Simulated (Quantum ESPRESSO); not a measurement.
Field gradients of Rb$_{2}$InGaBr$_{6}$ from a PBE PAW density (pw.x of a modified build of Quantum ESPRESSO, JTH datasets) with the all-electron reconstruction of Petrilli and co-workers. The input of pw.x:

```
&CONTROL
  calculation = 'scf'
  prefix = 'x'
  pseudo_dir = './pseudo'
  outdir = './out'
  tprnfor = .true.
/
&SYSTEM
  ibrav = 0
  nat = 10
  ntyp = 4
  ecutwfc = 40
  ecutrho = 160
  occupations = 'fixed'
  nbnd = 47
/
&ELECTRONS
  conv_thr = 1e-11
/
ATOMIC_SPECIES
Rb 85.468 Rb.GGA_PBE-JTH.UPF
In 114.818 In.GGA_PBE-JTH.UPF
Ga 69.723 Ga.GGA_PBE-JTH.UPF
Br 79.904 Br.GGA_PBE-JTH.UPF
CELL_PARAMETERS angstrom
    0.000000000000     5.683385000000     5.683385000000
    5.683385000000     0.000000000000     5.683385000000
    5.683385000000     5.683385000000     0.000000000000
ATOMIC_POSITIONS crystal
Rb     0.750000000000     0.750000000000     0.750000000000
Rb     0.250000000000     0.250000000000     0.250000000000
In     0.500000000000     0.500000000000     0.500000000000
Ga     0.000000000000     0.000000000000    -0.000000000000
Br     0.740170000000     0.259830000000     0.259830000000
Br     0.259830000000     0.740170000000     0.740170000000
Br     0.259830000000     0.740170000000     0.259830000000
Br     0.740170000000     0.259830000000     0.740170000000
Br     0.259830000000     0.259830000000     0.740170000000
Br     0.740170000000     0.740170000000     0.259830000000
K_POINTS automatic
4 4 4 0 0 0
```
Geometry: a computed entry of the Materials Project; it was not checked against measured cells. It is Rb2InGaBr6 in Fm-3m; whether this form has been observed was not checked. Stability against distortions was not tested.

Vzz is the sum of three terms, each taken along its main axis: the smooth valence density, the ions (nucleus and frozen core) with the augmentation charges of all other spheres, and the all-electron minus smooth density in the atom's own sphere. The split hangs on the datasets.  Cores are frozen. Against all-electron runs on small test molecules, this scheme's |Vzz| missed by −5 % on Br.

```
site                          smooth valence density  ions and other spheres  own sphere  Vzz (a.u.)
----------------------------  ----------------------  ----------------------  ----------  ----------
Br (atoms 5, 6, 7, 8, 9, 10)                  -0.064                   0.145           ?           ?
```

Q: Some entries are withheld; supply them.

A: 
- Br (atoms 5, 6, 7, 8, 9, 10), own sphere: 2.991
- Br (atoms 5, 6, 7, 8, 9, 10), Vzz (a.u.): 3.072
